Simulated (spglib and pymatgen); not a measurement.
Space group C2/m (No. 12); a = 9.651 Å, b = 4.003 Å, c = 5.782 Å, α = γ = 90.00°, β = 108.91°

```csv
atom,site,symmetry,x,y,z
Li,4i,m,0.2870,0.0000,0.6560
Li,2c,2/m,0.5000,0.5000,0.5000
Li,4i,m,0.3110,0.0000,0.1407
Sb,2a,2/m,0.0000,0.0000,0.0000
O,4i,m,0.1451,0.0000,0.8263
O,2b,2/m,0.0000,0.5000,0.0000
O,4i,m,0.1575,0.0000,0.3183
```

**Question.** Compute the powder pattern for neutron radiation (λ = 1.5401 Å).

**Answer.** Simulated powder pattern, neutron, λ = 1.5401 Å (kinematic, ideal powder, no thermal factors, coherent scattering alone; the 30 strongest lines at most, above 1 %, up to 2θ = 90°):

| 2θ (°) | I/Imax (%) | hkl |
|---|---|---|
| 16.19 | 44 | (001) |
| 19.42 | 11 | (200) |
| 20.89 | 29 | (-2 0 1) |
| 24.25 | 41 | (110) |
| 29.23 | 14 | (201) |
| 37.07 | 90 | (310) |
| 38.37 | 100 | (-1 1 2) |
| 42.53 | 26 | (-4 0 2) |
| 42.96 | 11 | (-3 1 2) |
| 43.70 | 24 | (202) |
| 45.25 | 22 | (020) |
| 48.36 | 11 | (021) |
| 50.34 | 11 | (-2 2 1) |
| 54.78 | 9.0 | (221) |
| 56.84 | 9.5 | (312) |
| 60.81 | 15 | (600) |
| 63.83 | 27 | (-4 2 2) |
| 64.40 | 12 | (-2 0 4) |
| 64.72 | 25 | (222) |
| 67.97 | 9.6 | (421) |
| 73.39 | 17 | (-7 1 2) |
| 75.06 | 17 | (512) |
| 75.88 | 27 | (-5 1 4) |
| 77.52 | 27 | (114) |
| 78.11 | 28 | (330) |
| 78.77 | 8.8 | (422) |
| 78.93 | 33 | (-1 3 2) |
| 78.94 | 21 | (620) |
| 82.18 | 18 | (-2 2 4) |
| 83.56 | 11 | (-6 2 3) |

The structure is the DFT-relaxed one (GGA, GGA+U or r2SCAN) of Materials Project entry mp-29364. (spglib and pymatgen; tolerance 0.01 Å.)
